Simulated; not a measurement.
**Convergence study of the plane-wave cutoff for In2HgTe4 (C2, 7 atoms in the cell)**

```yaml
crystal:
  lattice:
    - [-3.19195, 3.19195, 6.32886]
    - [3.19195, -3.19195, 6.32886]
    - [3.19195, 3.19195, -6.32886]
  atoms:
    - { symbol: In, position: [0.25395, 0.75395, 0.50000] }
    - { symbol: In, position: [0.50000, 0.50000, 0.00000] }
    - { symbol: Hg, position: [0.00000, 0.00000, 0.00000] }
    - { symbol: Te, position: [0.86262, 0.36810, 0.95698] }
    - { symbol: Te, position: [0.63190, 0.58888, 0.49452] }
    - { symbol: Te, position: [0.41112, 0.90564, 0.04302] }
    - { symbol: Te, position: [0.09436, 0.13738, 0.50548] }
```

Level of theory: PBEsol, default PAW files made with PBE (plane waves).

Base settings: basis.ecutwfc = 30.9 Ry; kpoints.mp_grid.grid = 2 2 2; hamiltonian.xc = pbesol; hamiltonian.pseudopotentials = {kind: paw} (the program's default PAW files); scf.occupations.method = fixed.

The second cell is the first with its lattice scaled by 0.98.

The mesh stays at the base's, so the ladder's end is converged at best in this setting alone.

The first pressure column holds the program's estimate of the finite-basis (Pulay) stress, which hides part of the cutoff error; the other is without it.

Only quantities that move along the ladder and can be compared are tabulated; the gap is left out on so coarse a mesh.

The count of work is k-points × plane waves × bands × iterations; it is no time. 

The starting cell comes from a database of computed structures (which also holds hypothetical and non-ambient phases and stackings), without a prior relaxation at this level. Its lattice was rescaled by up to half a per cent. One atom was moved a little off its site on purpose.

| basis.ecutwfc | free energy less the last step's (meV/atom) | energy of the compressed cell less the first (meV/atom) | pressure (GPa) | pressure without the Pulay estimate (GPa) | largest difference of a force vector from the last step's (eV/Å) | count of work / last |
|---|---|---|---|---|---|---|
| 10.7 Ry | 60909.66 | 2901.12 | -6.89 | -920.80 | 2.506 | 0.20 |
| 12.5 Ry | 25326.93 | 313.73 | -0.14 | -471.92 | 0.856 | 0.090 |
| 14 Ry | 11465.11 | 459.04 | -0.98 | -250.65 | 0.253 | 0.094 |
| 15.4 Ry | 5593.96 | -64.42 | -2.69 | -139.82 | 0.230 | 0.11 |
| 16.9 Ry | 2372.30 | -49.91 | -0.99 | -69.27 | 0.113 | 0.11 |
| 18.4 Ry | 948.21 | 7.09 | -0.92 | -32.87 | 0.107 | 0.12 |
| 21.7 Ry | 92.57 | -1.07 | -1.28 | -5.82 | 0.013 | 0.16 |
| 24.6 Ry | 8.88 | -3.73 | -1.38 | -1.89 | 0.003 | 0.19 |
| 27.9 Ry | 2.14 | -3.55 | -1.39 | -1.41 | 0.001 | 0.23 |
| 30.9 Ry | 1.38 | -3.61 | -1.39 | -1.42 | 0.001 | 0.27 |
| 33.8 Ry | 0.62 | -3.62 | -1.39 | -1.41 | 0.000 | 0.31 |
| 37.1 Ry | 0.33 | -3.64 | -1.39 | -1.40 | 0.000 | 0.35 |
| 41.5 Ry | 0.23 | -3.66 | -1.39 | -1.40 | 0.000 | 0.42 |
| 46.3 Ry | 0.10 | -3.66 | -1.39 | -1.40 | 0.000 | 0.49 |
| 54 Ry | 0.05 | -3.66 | -1.39 | -1.39 | 0.000 | 0.62 |
| 61.7 Ry | 0.03 | -3.66 | -1.39 | -1.39 | 0.000 | 0.76 |
| 74.2 Ry | 0.00 | -3.66 | -1.39 | -1.39 | 0.000 | 1.0 |

Coarsest basis.ecutwfc that holds the pressure without the Pulay estimate within 1 GPa of the last step, with all finer ones: 24.6 Ry, at 0.19 of the last step's count of work; the step before is off by 4.4 GPa.

Coarsest basis.ecutwfc that holds the pressure within 0.05 GPa of the last step, with all finer ones: 24.6 Ry, at 0.19 of the last step's count of work; the step before is off by 0.11 GPa.

Coarsest basis.ecutwfc that holds the energy of the compressed cell less the first within 0.2 meV/atom of the last step, with all finer ones: 24.6 Ry, at 0.19 of the last step's count of work; the step before is off by 2.6 meV/atom.

The energy difference between the two cells stays within 1 meV/atom of the last step's from 24.6 Ry on, the total only from 33.8 Ry on: much of the error is common to both cells and cancels.

At the lowest cutoff the pressure without the Pulay estimate lies 919 GPa under the last step's, the usual sign of Pulay stress in an incomplete plane-wave basis.

Keys are those of the program.
